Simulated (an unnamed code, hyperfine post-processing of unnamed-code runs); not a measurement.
# Hyperfine shifts in Li2MnF4 from spin-polarised DFT

Aim: the shifts that the unpaired electrons of Mn give to the NMR lines of 7Li and 19F in Li2MnF4 at 298 K.

Program: the unnamed code. Level of theory: DFT, PBEsol+U, plane-wave PAW, default files (PAW set soft_2), collinear spin, scalar-relativistic. Results are calculated unless marked as measured.

### 1. Set-up

The structure is tetragonal, space group I4/mmm (No. 139). The conventional cell has a = 4.197 Å, b = 4.197 Å, c = 9.031 Å, α = 90.00°, β = 90.00°, γ = 90.00°. Nearest to Mn lie 6 F at 2.10 to 2.12 Å. Nearest to F lie 2 Mn at 2.10 Å and 2 Li at 2.26 Å. Nearest to F lie 4 Li at 2.10 Å and 1 Mn at 2.12 Å. Nearest to Li lie 6 F at 2.10 to 2.26 Å. Farther neighbours and most contacts between anions are not listed.

The cell is a computed entry of the Materials Project; it need not be the form that is stable at ambient conditions. The run's cell holds 14 atoms, a multiple of the primitive cell, so that one ion can be reversed against another. The atoms were relaxed beforehand at this level of theory at fixed cell, with all moments parallel.

### 2. All moments parallel

With all Mn moments parallel, the spin density at each nucleus is that of the fully magnetised paramagnet. A Hubbard U holds the open shell closer to the ion than the plain functional does, which changes how much spin reaches the ligands.

Contents of input.yaml:

```yaml
crystal:
  lattice:
    - [8.393764, 0.0, 0.0]
    - [0.0, 4.196882, 0.0]
    - [-2.098441, -2.098441, 4.515724]
  atoms:
    - { symbol: Mn, position: [0.0, 0.0, 0.0], spin: 5.0 }
    - { symbol: Mn, position: [0.5, 0.0, 0.0], spin: 5.0 }
    - { symbol: F, position: [0.0, 0.5, 0.0] }
    - { symbol: F, position: [0.5, 0.5, 0.0] }
    - { symbol: F, position: [0.25, 0.0, 0.0] }
    - { symbol: F, position: [0.75, 0.0, 0.0] }
    - { symbol: F, position: [0.1171284484, 0.2342568235, 0.4685136471] }
    - { symbol: F, position: [0.6171284484, 0.2342568235, 0.4685136471] }
    - { symbol: F, position: [0.3828715516, 0.7657431765, 0.5314863529] }
    - { symbol: F, position: [0.8828715516, 0.7657431765, 0.5314863529] }
    - { symbol: Li, position: [0.1249999211, 0.7499998606, 0.4999997211] }
    - { symbol: Li, position: [0.6249999211, 0.7499998606, 0.4999997211] }
    - { symbol: Li, position: [0.3750000789, 0.2500001394, 0.5000002789] }
    - { symbol: Li, position: [0.8750000789, 0.2500001394, 0.5000002789] }
magnetization:
  spin_polarized: true
kpoints:
  mp_grid: { grid: [3, 6, 6] }
scf:
  lower_state_search: "off"
  occupations: { method: fermi_dirac, width: 0.02 }
hamiltonian:
  xc: pbesol
  hubbard: [{ species: Mn, l: d, u_eff: 3.9 }]
output:
  efg:
    contact_densities: true
    quadrupole_moments_barn: { Mn: 0.33, Li: -0.0401 }
  forces: false
  write_density: true
  write_potential: true
  elf: true
  volumetric_format: npy
```

The run is started by

```
dft run input.yaml --threads 4 --pin off --max-ram 8192MiB --backend cpu --events-out ev --progress --plain --runs-dir out
```

Numbers of over 12 decimals in the logs are rounded to 6 here.

The program printed:

```text
[a pick of lines, long numbers rounded; other set-up, energy and force rows are left out]
Functional definition: PBEsol
Crystal: 14 atoms, lattice volume = 159.078 Å³
Basis set: ecut = 420 eV, 3079 PW (Γ)
Symmetry: 8 space group operations
Magnetic group: BNS 139.531 (UNI 1191), of the structure as read, at distance tolerance 5.4e-5 Å
k-points: 34 of 108
Functional: x = pbesol(κ = 0.804, μ = 0.123457), c = pbesol(β = 0.046)
SCF iter   1: F=—  HF=-15017.220792 eV  |F-HF|=—  |Δ(HF+E_count)|=         —  Δρ=4.91e-1 (↑1.83e-1 ↓4.91e-1)  dr2=6.81e2  dr2_m=4.61e1  M=2.148 μB ∫|m|=2.148 μB  β_m=0.30  ethr=3.10e-3  ⟨swp⟩=5.7  Hψ=17445  notcnv=0  defer=127
preconditioner: auto → Kerker (q_TF=auto, 2.517 Å⁻¹)  [metal: Δε(μ)=0.000 eV  Ē_g=15.201 eV  σ=0.020 eV  W_gap=0.00  n_scr=36 (ndim 8)  ℏωp=25.3 eV  f_vac=0.022  D(μ)=24.01/eV (n_scr^D=392)]
SCF iter   2: F=—  HF=-14969.866732 eV  |F-HF|=—  |Δ(HF+E_count)|=    4.74e1  Δρ=7.75e-2 (↑7.75e-2 ↓7.29e-2)  dr2=1.76e1  dr2_m=1.49e-1  M=10.000 μB ∫|m|=10.001 μB  β_m=0.30  ethr=3.10e-3  ⟨swp⟩=4.5  Hψ=13673  notcnv=0  defer=562
preconditioner: auto → Resta (q_TF=auto, 2.517 Å⁻¹)  ε∞=3.2  [insulator: Δε(μ)=2.670 eV  Ē_g=16.991 eV  σ=0.020 eV  W_gap=1.00  n_scr=36 (ndim 8)  ℏωp=25.3 eV  f_vac=0.009  D(μ)=0.00/eV (n_scr^D=0)  ε∞_Penn≈3.2]
SCF iter   3: F=—  HF=-14965.468516 eV  |F-HF|=—  |Δ(HF+E_count)|=    4.40e0  Δρ=4.06e-2 (↑3.71e-2 ↓4.06e-2)  dr2=4.54e0  dr2_m=1.21e-1  M=10.000 μB ∫|m|=10.002 μB  β_m=0.30  ethr=3.10e-3  ⟨swp⟩=3.2  Hψ=9682  notcnv=0  defer=633
SCF iter   4: F=—  HF=-14964.793497 eV  |F-HF|=—  |Δ(HF+E_count)|=   6.75e-1  Δρ=2.24e-2 (↑1.74e-2 ↓2.24e-2)  dr2=1.02e0  dr2_m=1.28e-1  M=10.000 μB ∫|m|=10.004 μB  β_m=0.44  ethr=3.10e-3  ⟨swp⟩=2.6  Hψ=9184  notcnv=0  defer=661
SCF iter   5: F=—  HF=-14965.366619 eV  |F-HF|=—  |Δ(HF+E_count)|=   5.73e-1  Δρ=8.80e-3 (↑6.88e-3 ↓8.80e-3)  dr2=1.73e-1  dr2_m=3.81e-2  M=10.000 μB ∫|m|=10.007 μB  β_m=0.67  ethr=1.04e-3  ⟨swp⟩=2.7  Hψ=9192  notcnv=0  defer=651
SCF iter   6: F=—  HF=-14965.621257 eV  |F-HF|=—  |Δ(HF+E_count)|=   2.55e-1  Δρ=2.82e-3 (↑2.82e-3 ↓1.88e-3)  dr2=1.83e-2  dr2_m=7.69e-4  M=10.000 μB ∫|m|=10.011 μB  β_m=0.72  ethr=1.76e-4  ⟨swp⟩=3.0  Hψ=8862  notcnv=0  defer=651
SCF iter   7: F=—  HF=-14965.623120 eV  |F-HF|=—  |Δ(HF+E_count)|=   1.86e-3  Δρ=8.08e-4 (↑8.08e-4 ↓7.47e-4)  dr2=3.07e-3  dr2_m=8.95e-5  M=10.000 μB ∫|m|=10.010 μB  β_m=0.70  ethr=1.87e-5  ⟨swp⟩=2.8  Hψ=8675  notcnv=0  defer=651
SCF iter   8: F=—  HF=-14965.623999 eV  |F-HF|=—  |Δ(HF+E_count)|=   8.79e-4  Δρ=2.50e-4 (↑2.50e-4 ↓2.16e-4)  dr2=4.74e-4  dr2_m=5.07e-6  M=10.000 μB ∫|m|=10.010 μB  β_m=0.85  ethr=3.13e-6  ⟨swp⟩=2.1  Hψ=7291  notcnv=0  defer=651
SCF iter   9: F=—  HF=-14965.624749 eV  |F-HF|=—  |Δ(HF+E_count)|=   7.50e-4  Δρ=2.15e-4 (↑2.13e-4 ↓2.15e-4)  dr2=1.73e-4  dr2_m=1.46e-6  M=10.000 μB ∫|m|=10.010 μB  β_m=0.70  ethr=4.84e-7  ⟨swp⟩=2.2  Hψ=7433  notcnv=0  defer=632
SCF iter  10: F=—  HF=-14965.624743 eV  |F-HF|=—  |Δ(HF+E_count)|=   5.33e-6  Δρ=5.69e-5 (↑5.69e-5 ↓3.66e-5)  dr2=8.14e-6  dr2_m=1.36e-6  M=10.000 μB ∫|m|=10.010 μB  β_m=0.83  ethr=1.76e-7  ⟨swp⟩=2.0  Hψ=6793  notcnv=0  defer=630
SCF iter  11: F=—  HF=-14965.624995 eV  |F-HF|=—  |Δ(HF+E_count)|=   2.52e-4  Δρ=2.53e-5 (↑2.53e-5 ↓1.04e-5)  dr2=1.31e-6  dr2_m=2.07e-7  M=10.000 μB ∫|m|=10.010 μB  β_m=0.91  ethr=8.30e-9  ⟨swp⟩=2.0  Hψ=6091  notcnv=0  defer=630
SCF iter  12: F=-14965.624997 eV  HF=-14965.624997 eV  |F-HF|=5.53e-8  |Δ(HF+E_count)|=   1.57e-6  Δρ=3.67e-6 (↑3.67e-6 ↓2.36e-6)  dr2=6.29e-8  dr2_m=2.72e-9  M=10.000 μB ∫|m|=10.010 μB  ethr=1.02e-10  ⟨swp⟩=10.4  Hψ=23702  notcnv=0
SCF 1 converged in 12 iterations: F = -14965.624997 eV  dr2 = 6.29e-8
SCF converged after 12 iterations
Magnetization: 10.0000 μB (54.0000 up, 44.0000 down)
Absolute magnetization: 10.0100 μB (∫|ρ↑−ρ↓|, with the PAW one-centre terms)
Per-site moments (μB) at R_I (Å): [(4.204787, 0.865607), (4.204787, 0.865607), (0.053849, 0.865607), (0.053849, 0.865607), (0.053849, 0.865607), (0.053849, 0.865607), (0.029506, 0.867592), (0.029506, 0.867592), (0.029506, 0.867592), (0.029506, 0.867592), (-0.000213138, 0.867592), (-0.000213138, 0.867592), (-0.000213138, 0.867592), (-0.000213138, 0.867592)]
Free energy (F): -14965.624997 eV
Fermi energy:    5.962160 eV
--- PAW observables at the nuclei: V_zz in 10²¹ V/m², potentials from the cell's mean, atoms counted from 1 ---
  atom   1  Mn V_zz =    +0.592804   η = 0.0000   by run symmetry: allowed   C_q = +4.7302 MHz
            electrostatic potential = -3024.103891 V   contact ρ = 87571.063440 e/Å³   contact ρ_s (e/Å³): all electrons -4.663724, valence +5.412139
  atom   2  Mn V_zz =    +0.592804   η = 0.0000   by run symmetry: allowed   C_q = +4.7302 MHz
            electrostatic potential = -3024.103891 V   contact ρ = 87571.063440 e/Å³   contact ρ_s (e/Å³): all electrons -4.663724, valence +5.412139
  atom   3  F  V_zz =    -6.711495   η = 0.9725   by run symmetry: allowed
            electrostatic potential = -735.005744 V   contact ρ = 3109.056203 e/Å³   contact ρ_s (e/Å³): all electrons +0.879264, valence +1.020824
  atom   4  F  V_zz =    -6.711495   η = 0.9725   by run symmetry: allowed
            electrostatic potential = -735.005744 V   contact ρ = 3109.056203 e/Å³   contact ρ_s (e/Å³): all electrons +0.879264, valence +1.020824
  atom   5  F  V_zz =    -6.711490   η = 0.9725   by run symmetry: allowed
            electrostatic potential = -735.005782 V   contact ρ = 3109.056207 e/Å³   contact ρ_s (e/Å³): all electrons +0.879265, valence +1.020824
  atom   6  F  V_zz =    -6.711490   η = 0.9725   by run symmetry: allowed
            electrostatic potential = -735.005782 V   contact ρ = 3109.056207 e/Å³   contact ρ_s (e/Å³): all electrons +0.879265, valence +1.020824
  atom   7  F  V_zz =    +0.356307   η = 0.0000   by run symmetry: allowed
            electrostatic potential = -734.613146 V   contact ρ = 3108.860114 e/Å³   contact ρ_s (e/Å³): all electrons +0.391148, valence +0.467401
  atom   8  F  V_zz =    +0.356307   η = 0.0000   by run symmetry: allowed
            electrostatic potential = -734.613146 V   contact ρ = 3108.860114 e/Å³   contact ρ_s (e/Å³): all electrons +0.391148, valence +0.467401
  atom   9  F  V_zz =    +0.356307   η = 0.0000   by run symmetry: allowed
            electrostatic potential = -734.613146 V   contact ρ = 3108.860114 e/Å³   contact ρ_s (e/Å³): all electrons +0.391148, valence +0.467401
  atom  10  F  V_zz =    +0.356307   η = 0.0000   by run symmetry: allowed
            electrostatic potential = -734.613146 V   contact ρ = 3108.860114 e/Å³   contact ρ_s (e/Å³): all electrons +0.391148, valence +0.467401
  atom  11  Li V_zz =    +0.056281   η = 0.0000   by run symmetry: allowed   C_q = -0.0546 MHz
            electrostatic potential = -165.769403 V   contact ρ = 92.820032 e/Å³   contact ρ_s (e/Å³): all electrons +0.000242, valence +0.000224
  atom  12  Li V_zz =    +0.056281   η = 0.0000   by run symmetry: allowed   C_q = -0.0546 MHz
            electrostatic potential = -165.769403 V   contact ρ = 92.820032 e/Å³   contact ρ_s (e/Å³): all electrons +0.000242, valence +0.000224
  atom  13  Li V_zz =    +0.056281   η = 0.0000   by run symmetry: allowed   C_q = -0.0546 MHz
            electrostatic potential = -165.769403 V   contact ρ = 92.820032 e/Å³   contact ρ_s (e/Å³): all electrons +0.000242, valence +0.000224
  atom  14  Li V_zz =    +0.056281   η = 0.0000   by run symmetry: allowed   C_q = -0.0546 MHz
            electrostatic potential = -165.769403 V   contact ρ = 92.820032 e/Å³   contact ρ_s (e/Å³): all electrons +0.000242, valence +0.000224
--- Band table (eV; the first three rows and the last of 68) ---
  k-point 0 ↑: bands = ["-75.7255", "-75.7255", "-44.6505", "-44.6504", "-44.6131", "-44.6107", "-44.6107", "-44.6107", "-39.8784", "-39.8669", "-39.8662", "-39.8555", "-18.7532", "-18.5704", "-18.4803", "-18.3254", "-18.2688", "-18.2237", "-18.1340", "-18.1065", "-2.3294", "-1.6770", "-1.4176", "-1.3811", "-1.3811", "-1.2455", "-1.1789", "-0.9295", "-0.8922", "-0.8549", "-0.8549", "-0.6691", "-0.4687", "-0.2533", "- [...]
  k-point 1 ↑: bands = ["-75.7255", "-75.7255", "-44.6505", "-44.6504", "-44.6131", "-44.6107", "-44.6107", "-44.6107", "-39.8783", "-39.8667", "-39.8664", "-39.8556", "-18.7240", "-18.5740", "-18.4751", "-18.3426", "-18.2852", "-18.2258", "-18.1320", "-18.1060", "-2.3294", "-1.5919", "-1.5845", "-1.4205", "-1.4205", "-1.3571", "-0.9571", "-0.9129", "-0.8391", "-0.7562", "-0.7562", "-0.6404", "-0.3496", "-0.3441", "0 [...]
  k-point 2 ↑: bands = ["-75.7255", "-75.7255", "-44.6505", "-44.6504", "-44.6131", "-44.6107", "-44.6107", "-44.6107", "-39.8780", "-39.8667", "-39.8664", "-39.8560", "-18.6482", "-18.5740", "-18.4751", "-18.3978", "-18.3145", "-18.2258", "-18.1280", "-18.1060", "-2.3294", "-1.6404", "-1.5919", "-1.4765", "-1.4765", "-1.3571", "-0.9571", "-0.8391", "-0.6404", "-0.5315", "-0.5315", "-0.4973", "-0.3496", "-0.3441", "0 [...]
  k-point 33 ↓: bands = ["-70.6704", "-70.6703", "-39.8676", "-39.8672", "-39.8665", "-39.8660", "-39.6946", "-39.6943", "-39.6471", "-39.6470", "-39.6458", "-39.6438", "-18.4717", "-18.4635", "-18.4233", "-18.4188", "-18.0223", "-18.0077", "-17.9942", "-17.9937", "-1.6638", "-1.4006", "-1.1892", "-0.9493", "-0.8598", "-0.7978", "-0.5511", "-0.5205", "-0.4810", "-0.3828", "-0.2978", "-0.1897", "0.0019", "0.1266", "0. [...]
Occupation matrices written to <dir>
```

Elapsed: 40 s, on 4 threads of Arm Neoverse N1, shared host; peak memory 1.1 GiB.

The cell holds 10.00 μB on 2 Mn, so S = 2.50. The contact field is B = (2μ₀/3) μB ρ_s, 7.769 T for 1 e/Å³, and A_iso = γB/(2πS) sums over all ions. The valence part leaves out the polarisation of the shells that the files keep in the core (H has none; for Li and Na most or all inner electrons count as valence):

| site | atom | atoms in cell | links to Mn | field (T) | valence part (T) | A_iso (MHz) |
| --- | --- | --- | --- | --- | --- | --- |
| Li | 11 | 4 | 4 Mn through links of 90 to 94° (8) | 0.00188 | 0.00174 | 0.0124 |
| F(1) | 3 | 4 | bonded to 2 Mn at 2.10 Å | 6.83 | 7.93 | 110 |
| F(2) | 7 | 4 | bonded to 1 Mn at 2.12 Å | 3.04 | 3.63 | 48.7 |

Spin density in the ab plane at fractional z = 0.500, with atoms of F and Li within 0.2 Å of it.

Ten even steps from '0' (-0.01 × 1e-2 e/Å³) to '9' (3.93 × 1e-2 e/Å³), each cell a mean:
```
00000000000000000000000
00000001441000000003520
00000003981000000016940
00000001430000000002420
00000000000000000000000
00000000000000000000000
00120000000001210000000
01672000000003850000000
01672000000003850000000
00110000000000210000000
00000000000000000000000
```
Columns run along a (8.4 Å), rows up along b (4.2 Å). Atoms in or near the plane, at fractional coordinates: F at (0.12, 0.23), F at (0.62, 0.23), F at (0.38, 0.77), F at (0.88, 0.77), Li at (0.12, 0.75), Li at (0.62, 0.75), Li at (0.38, 0.25), Li at (0.88, 0.25).

### 3. One ion reversed at a time

Above the ordering point the moments are not free: their couplings set the Weiss constant, which scales every shift. Reversing one ion measures these couplings, and shows at once how much of each shift that ion sends.

Changes to input.yaml since step 2:

```diff
@@ -6,4 +6,4 @@
   atoms:
-    - { symbol: Mn, position: [0.0, 0.0, 0.0], spin: 5.0 }
-    - { symbol: Mn, position: [0.5, 0.0, 0.0], spin: 5.0 }
+    - { symbol: Mn, position: [0.0, 0.0, 0.0], spin: -4.2 }
+    - { symbol: Mn, position: [0.5, 0.0, 0.0], spin: 4.2 }
     - { symbol: F, position: [0.0, 0.5, 0.0] }
@@ -35,5 +35 @@
   forces: false
-  write_density: true
-  write_potential: true
-  elf: true
-  volumetric_format: npy
```

The program printed:

```text
[a pick of lines, long numbers rounded; other set-up, energy and force rows are left out]
[...]
atom   1  Mn V_zz =    +0.595058   η = 0.0833   by run symmetry: allowed   C_q = +4.7482 MHz
[...]
atom   2  Mn V_zz =    +0.595058   η = 0.0833   by run symmetry: allowed   C_q = +4.7482 MHz
[...]
atom   3  F  V_zz =    -6.738416   η = 0.9794   by run symmetry: allowed
[...]
atom   4  F  V_zz =    -6.738416   η = 0.9794   by run symmetry: allowed
[...]
atom   5  F  V_zz =    -6.731427   η = 0.9767   by run symmetry: allowed
[...]
atom   6  F  V_zz =    -6.731427   η = 0.9767   by run symmetry: allowed
[...]
atom   7  F  V_zz =    +0.376836   η = 0.0027   by run symmetry: allowed
[...]
atom   8  F  V_zz =    +0.376836   η = 0.0027   by run symmetry: allowed
[...]
atom   9  F  V_zz =    +0.376836   η = 0.0027   by run symmetry: allowed
[...]
atom  10  F  V_zz =    +0.376836   η = 0.0027   by run symmetry: allowed
[...]
atom  11  Li V_zz =    +0.056149   η = 0.0010   by run symmetry: allowed   C_q = -0.0544 MHz
[...]
atom  12  Li V_zz =    +0.056149   η = 0.0010   by run symmetry: allowed   C_q = -0.0544 MHz
[...]
atom  13  Li V_zz =    +0.056149   η = 0.0010   by run symmetry: allowed   C_q = -0.0544 MHz
[...]
atom  14  Li V_zz =    +0.056149   η = 0.0010   by run symmetry: allowed   C_q = -0.0544 MHz
[...]
Occupation matrices written to <dir>
```

Elapsed: 19 s, on 4 threads; peak memory 0.98 GiB.

The parallel state has -14965.6250 eV at zero smearing. Each flip reverses one ion with all its periodic images. It gives an energy and, by half the change of the contact field, the share of that set of ions in each shift at 298 K (ppm; atoms of one site can get unlike shares):

| atom reversed | energy (eV) | change (meV) | Li | F(1) | F(2) |
| --- | --- | --- | --- | --- | --- |
| Mn1 | -14965.6444 | -19.4 | 4.7 / 5.2 | 717 / 18000 / 35200 | 275 / 15700 |

In mean-field theory Θ = ΔE (S + 1) / (6 S k_B): Θ = -53 K. Couplings between an ion and its own images are missing, and in this cell images lie no farther than 1.2 times the shortest distance between magnetic ions, so couplings that may matter are lost and this Θ is not relied on. Θ = 0 is used for the shifts.

### 4. The ladder of functionals

Spin transfer to the ligands hangs on how far the functional delocalises the open shell, so other levels show how much the fields depend on it.

Contact fields (T) with all moments parallel; times on 4 threads of Arm Neoverse N1, shared host. HSE06 ran on a 2×4×4 mesh, against 3×6×6 for the first row. Each level takes the cutoff that its files ask for.

| level | moment (μB) | time | Li | F(1) | F(2) |
| --- | --- | --- | --- | --- | --- |
| PBEsol +U Mn 3.9 eV | 10.00 | 40 s | 0.00188 | 6.83 | 3.04 |
| r2SCAN +U Mn 2 eV | 10.00 | 87 s | -0.0252 | 8.02 | 3.61 |
| r2SCAN | 10.00 | 87 s | -0.0284 | 8.68 | 3.88 |
| HSE06 | 10.00 | 2.5 min | -0.0264 | 7.32 | 3.25 |

### 5. Shifts at temperature

The shift is δ = B · g μB (S + 1) / (3 k_B (T − Θ)) with g = 2; at 298 K and Θ = 0 K one tesla gives 5260 ppm. The anisotropy is a sum over point dipoles on the Mn ions, scaled alike; on atoms bound to Mn, spin in their own p shell adds an anisotropy that this leaves out.

| site | nucleus | δ_iso (ppm) | with the calculated Θ | reduced anisotropy (ppm) | asymmetry |
| --- | --- | --- | --- | --- | --- |
| Li | 7Li | 9.9 | 8.4 | 1580 | 0.00 |
| F(1) | 19F | 35900 | 30500 | 9860 | 0.04 |
| F(2) | 19F | 16000 | 13600 | 5060 | 0.00 |

The reduced anisotropy is δ_zz − δ_iso, with zz the principal value farthest from δ_iso. The Weiss constant adds its own doubt: exchange couplings from semilocal functionals with a U can miss even their sign, and a Θ lower by 100 K would lower every shift by 25 %.

7Li MAS at 11.7 T (193.6 MHz), 62.5 kHz, 298 K; contact and dipolar shift alone, no orbital or quadrupolar part; lines under 1.5 % of the strongest are left out. Lines of the NMR spectrum (strongest = 100):

| position (ppm) | label | intensity |
| --- | --- | --- |
| -1281.3 | Li -4 | 3.5 |
| -958.5 | Li -3 | 21 |
| -635.7 | Li -2 | 90 |
| -312.9 | Li -1 | 100 |
| 9.9 | Li centre | 51 |
| 332.7 | Li +1 | 11 |
| 655.5 | Li +2 | 55 |
| 978.3 | Li +3 | 32 |
| 1301.1 | Li +4 | 22 |
| 1623.9 | Li +5 | 7.4 |
| 1946.7 | Li +6 | 2.3 |

### 6. Outcome

* spin of Mn: 2.50
* Weiss constant, mean field (rough, not used): -53 K
* 7Li contact shift at 298 K, Θ = 0 K: 9.9 ppm
* 19F contact shift at 298 K, Θ = 0 K: 35900, 16000 ppm

In words: At 298 K the Mn moments shift 7Li on Li by 9.9 ppm, 19F on F(1) by 35900 ppm and 19F on F(2) by 16000 ppm, scaled with a pure Curie law. No measured Weiss constant is at hand, and the one from single flips is too rough to scale with, so the shifts are given for a pure Curie law; each 30 K of Θ would move them by about 10 %. The flip reverses only 2 of the 4 nearest couplings; if all are alike and farther ones are small, Θ would be near -105 K, and at 298 K every shift would be 0.74 times the value at Θ = 0. The calculated Θ of -53 K would multiply them by 0.85. Over the levels shown that keep the moment, the field at Li runs from -0.0284 T (r2SCAN) to 0.00188 T (PBEsol +U Mn 3.9 eV); among the sites in the table it changes sign at Li. On Li the levels differ even in sign, so neither size nor sign of that shift is settled. 2 further runs of this session (trial settings, or flips that did not finish) are not shown. All this holds only well above the ordering temperature and the strongest exchange, neither of which is computed. The orbital (chemical) shift and the pseudocontact shift from g anisotropy are not included. For anions bound to the magnetic ion the point-dipole anisotropy lacks the spin in their own p orbitals, and their lines are broad and relax fast. The dipole sum is for a spherical crystallite; bulk susceptibility, which broadens real lines, and quadrupolar couplings are left out.

[Logs are printed without paths, hosts, clocks, repeated set-up lines and the standing remarks that a program may print on its own settings, such as how far it seeks lower states.]

[Hosts, paths, dates, database ids (printed as entryN), source tags and the programs' standing remarks are cut or masked in the printed files.]
